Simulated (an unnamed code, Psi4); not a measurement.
Gas-phase reaction in SMILES: CB(C)[O] → CC[B]O

Wanted: isomerisation energy (electronic), in kcal/mol. Terms: valence correlation only; non-relativistic; 6-31G* and kin with 6d, 5d where marked; LANL2DZ all-electron up to Ne; no spin-orbit coupling; no dispersion term unless named; open shells spin-unrestricted; 6-311+G** with 5d. CBS marks a two-point X^-3 extrapolation of the correlation energy; Hartree-Fock from the larger set. First-principles rows: single points at B3LYP-D3(BJ) geometries (unnamed code).

Coupled cluster (unnamed code) is a level with limits of its own, used here on species with T1 under 0.025 (0.045 for open shells) and stable references: CCSD(T)/CBS(cc-pVTZ,cc-pVQZ).

Value to compare with, CCSD(T)/CBS(cc-pVTZ,cc-pVQZ) (unnamed code): 11.2 kcal/mol.

```tsv
level	program	isomerisation energy (electronic) (kcal/mol)	difference
HF/6-311+G**	unnamed code	18.7	7.5
PBE/3-21G	unnamed code	27.6	16.4
PBE/LANL2DZ	unnamed code	24.8	13.6
PBE/def2-SVP	unnamed code	17.2	6.0
B3LYP/6-31G*	unnamed code	22.3	11.1
B3LYP/6-31+G*	unnamed code	19.6	8.4
B3LYP/6-31G**	unnamed code	19.9	8.7
B3LYP/cc-pVDZ	unnamed code	18.2	7.0
wB97X-D/6-31G*	Psi4	19.6	8.4
MP2/STO-3G	unnamed code	45.1	33.9
PBE/def2-TZVPD	unnamed code	16.3	5.1
B3LYP-D3(BJ)/def2-TZVPD	unnamed code + dftd3	16.4	5.2
```

Among the 10 habitual levels, MP2/STO-3G lies farthest from CCSD(T)/CBS(cc-pVTZ,cc-pVQZ) (unnamed code) (33.9 kcal/mol) and PBE/def2-SVP nearest (6.0); 10 of 10 lie above it, and their mean absolute difference is 12.1 kcal/mol, the median 8.6. One case shows no general order.

The levels are drawn from those run, B3LYP/6-31G* more often than the rest, none by its result; left out are runs that failed, that the program found above a lower state of the same kind, or whose <S^2> lies over 0.5 above the pure value.
